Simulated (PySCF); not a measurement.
AlCl2, SMILES [Cl][Al+][Cl], charge +1.

Geometry: ωB97X-D3(BJ)/def2-TZVP. The multiplicity is an assumed one; other spin states were not compared. The isomer is the one that the SMILES or the coordinates give; other isomers of the formula were not compared.

Level of theory: PBE/def2-TZVPD in PySCF.

The molecule is in vacuum.

Estimate the frontier levels, gap, dipole moment and polarisability. (The exact figures need the calculation; the answer reports its results.)


The highest occupied level comes out as -14.51 eV, the lowest empty level is -9.56 eV and the orbital gap comes out as 4.95 eV. The dipole moment about the centre of nuclear charge is 0.00 D and the mean static polarisability is 44.7 bohr³ (6.62 Å³). The polarisability, principal values is 35.0, 35.0, 64.2 bohr³.
